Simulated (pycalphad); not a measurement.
Computed with pycalphad from the COST 507 light-alloy database (1999), at 1 atm. These are 1990s assessments: newer ones move some temperatures and phases. Diffusion is slow at the low end, where real alloys seldom reach equilibrium.

Molar enthalpy of Cu-0.09237Ni (wt.%) in equilibrium (SER reference):

```tsv
T (K)	H (kJ/mol)	phases
1950	61.17	LIQUID
1875	58.81	LIQUID
1800	56.46	LIQUID
1725	54.10	LIQUID
1650	51.75	LIQUID
1575	49.40	LIQUID
1500	47.04	LIQUID
1425	44.69	LIQUID
1350	29.08	FCC_A1
1275	26.85	FCC_A1
1200	24.64	FCC_A1
1125	22.45	FCC_A1
1050	20.29	FCC_A1
975	18.14	FCC_A1
900	16.02	FCC_A1
825	13.92	FCC_A1
750	11.85	FCC_A1
675	9.80	FCC_A1
600	7.78	FCC_A1
525	5.79	FCC_A1
```

Cooling from 1425 K to 1350 K, across the freezing range, releases 15.6 kJ/mol, or 246 J/g. The slope is 31 J/(mol K) in the liquid and 30 J/(mol K) just below the solidus, where it includes any heat of precipitation. Liquidus 1358 K, solidus 1358 K. Changes were sought between steps of 75 K, so a narrower field can be missed.

FCC_A1 is fcc.
